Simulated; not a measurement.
## Quick settings and what they miss: ScF3 (R-3c, 8 atoms in the cell)

Self-consistent single point.

```xyz
8
Lattice="2.8446 1.6423 4.6422 -2.8446 1.6423 4.6422 0.0000 -3.2846 4.6422" Properties=species:S:1:pos:R:3 pbc="T T T"
Sc     0.0000     0.0000     6.9633
Sc     0.0000     0.0000     0.0000
F      1.3557    -0.9365     8.1238
F     -1.3557     0.9365     5.8027
F      0.1332     1.6423     8.1238
F     -0.1332    -1.6423     5.8027
F     -1.4889    -0.7058     8.1238
F      1.4889     0.7058     5.8027
```

Level of theory: LDA (PW92), PAW files made with PBE (plane waves).

Base settings: basis.ecutwfc = 420 eV; kpoints.mp_grid.grid = 5 5 5; hamiltonian.xc = lda; hamiltonian.pseudopotentials = {kind: paw} (the program's default PAW files); scf.occupations.method = fixed.

Tight run (finer mesh or higher cutoff; not a proven limit): basis.ecutwfc: 420 eV → 590 eV; kpoints.mp_grid.grid: 5 5 5 → 7 7 7; scf.convergence.dr2_threshold: default (1e-07 eV) → 1e-09 eV. It gave top of the valence band (on the code's own zero) -0.73 eV; gap on the k-point mesh 6.17 eV; pressure -4.23 GPa; largest force (vector length) 0.054 eV/Å.

Quick runs, as changes from the base:
- A: the base itself
- B: basis.ecutwfc: 420 eV → 250 eV; kpoints.mp_grid.grid: 5 5 5 → 6 6 6; kpoints.mp_grid.shift: default → 0.5 0.5 0.5; scf.convergence.dr2_threshold: default (1e-07 eV) → 0.001 eV
- C: basis.ecutwfc: 420 eV → 250 eV; kpoints.mp_grid.grid: 5 5 5 → 3 3 3; hamiltonian.xc: lda → pbesol; scf.convergence.dr2_threshold: default (1e-07 eV) → 0.0001 eV [PBEsol]
- D: basis.ecutwfc: 420 eV → 335 eV; kpoints.mp_grid.grid: 5 5 5 → 2 2 2; scf.occupations.method: fixed → fermi_dirac; kpoints.mp_grid.shift: default → 0.5 0.5 0.5; scf.occupations.width: default → 0.5 eV
- E: basis.ecutwfc: 420 eV → 210 eV; kpoints.mp_grid.grid: 5 5 5 → 4 4 4; hamiltonian.xc: lda → pbesol; scf.occupations.method: fixed → fermi_dirac; scf.occupations.width: default → 0.272 eV [PBEsol]
- F: kpoints.mp_grid.grid: 5 5 5 → 3 3 3; hamiltonian.xc: lda → b3lyp [B3LYP]
- G: kpoints.mp_grid.grid: 5 5 5 → 2 2 2; hamiltonian.xc: lda → hse06 [HSE06]

Energies are extrapolated to zero smearing width, which holds to low order in the width alone.

Dashes: energy of C, E, F, G, another energy zero; gap of D, left out as unsure on this mesh or at this smearing; count of F, G, another kind of functional, whose work the count does not hold.

Gaps are read on each run's own mesh, which may miss the band edges.

† marks runs with another functional, U, potentials or spin treatment: their distance from the tight run is not a convergence error alone.

The count of work is k-points × plane waves × bands × iterations; it is no time. 

Pressures in the table are the program's without its Pulay estimate, at a fixed set of plane waves; the tight run's value above holds the estimate.

The starting cell comes from a database of computed structures (which also holds hypothetical and non-ambient phases and stackings), without a prior relaxation at this level. Its lattice was rescaled by a random factor within 2.5 % of one. In the base run, with a pressure of about -4 GPa the cell is away from its equilibrium volume at this level.

```tsv
run	energy less tight (meV/atom)	pressure less tight (GPa)	largest miss in a force vector (eV/Å)	gap on the mesh less tight (eV)	count of work / tight
A	3.6	-0.45	0.000	0.001	0.24
B	1660.3	-79.00	0.056	0.119	0.13
C†	–	-73.71	0.021	0.161	0.031
D	122.7	-9.23	0.001	–	0.021
E†	–	-174.95	0.020	0.171	0.066
F†	–	5.83	0.061	2.762	–
G†	–	4.54	0.048	2.658	–
```

Among the runs at the tight run's level, the energy misses run from 3.6 to 1660.3 meV/atom.

Left out of this page: 1 run of the series outside the window shown, repeating another row's setting, or not comparable.

Keys are those of the program.
